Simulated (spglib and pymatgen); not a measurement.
# Ce$_{2}$Ge$_{2}$IrRh in Pmc2₁

Space group Pmc2₁ (No. 26); a = 4.4562 Å, b = 7.4652 Å, c = 7.1383 Å, α = β = γ = 90.00°

```
atom  site  symmetry       x       y       z
----  ----  --------  ------  ------  ------
Ce      2b       m..  0.5000  0.0489  0.0203
Ce      2a       m..  0.0000  0.5531  0.4813
Ge      2b       m..  0.5000  0.6639  0.1771
Ge      2a       m..  0.0000  0.1663  0.3233
Ir      2b       m..  0.5000  0.3365  0.2899
Rh      2a       m..  0.0000  0.1641  0.7081
```

In the conventional cell, repeated periodically, the Ge atom at (0.0000, 0.1663, 0.3233) of the first cell is removed; no atom relaxes.

Q: Give the symmetry of the changed crystal and its independent sites.

A: Monoclinic, point group m (order 2, from 4), Pearson symbol mP11. (No energy is implied.) Sites in one of the equivalent settings:

Space group Pm (No. 6); a = 7.1383 Å, b = 4.4562 Å, c = 7.4652 Å, α = 90.00°, β = 90.00°, γ = 90.00°

```csv
atom,site,symmetry,x,y,z
Ce,1b,m,0.4797,0.5000,0.0489
Ce,1b,m,0.9797,0.5000,0.9511
Ce,1a,m,0.5187,0.0000,0.4469
Ce,1a,m,0.0187,0.0000,0.5531
Ge,1b,m,0.8229,0.5000,0.3361
Ge,1b,m,0.3229,0.5000,0.6639
Ge,1a,m,0.1767,0.0000,0.1663
Ir,1b,m,0.2101,0.5000,0.3365
Ir,1b,m,0.7101,0.5000,0.6635
Rh,1a,m,0.7919,0.0000,0.1641
Rh,1a,m,0.2919,0.0000,0.8359
```

Coordinates from mp-1226896 of the Materials Project (computed, not measured). Worked out with spglib and pymatgen to 0.01 Å.
